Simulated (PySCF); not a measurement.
Gas-phase reaction: Ga2H6 + 2 NH2 ⇌ 2 GaNH2 + 3 H2

Energies from PySCF, thermal terms from the rigid-rotor harmonic-oscillator model, ideal gas at 1 bar. † marks an energy on the PBE0/def2-TZVP geometry and frequencies; other levels use their own. CCSD(T) freezes the core. Open shells (unrestricted): NH2 (multiplicity 2); the rest are closed-shell singlets. Ga: all electrons, no relativistic terms. Ga2H6, GaNH2: computed as isolated molecules; such fragments, hydroxides, amides, oligomers or adducts are transient or little studied in the gas. CCSD(T) isn't extrapolated to the basis-set limit.

```
level                ΔH°(298 K), kJ
-------------------  --------------
CCSD(T)/def2-TZVPP†             [?]
HF/def2-TZVP†                   [?]
M06-2X/def2-TZVP†               [?]
PBE/def2-SVP                   -348
PBE/def2-TZVP†                 -359
PBE0/def2-QZVP†                -309
r2SCAN/def2-TZVP†               [?]
LDA/def2-TZVP†                 -354
```

Task: Some entries are withheld; supply them.

Result: 
- CCSD(T)/def2-TZVPP†, ΔH°(298 K), kJ: -310
- HF/def2-TZVP†, ΔH°(298 K), kJ: -183
- M06-2X/def2-TZVP†, ΔH°(298 K), kJ: -381
- r2SCAN/def2-TZVP†, ΔH°(298 K), kJ: -289
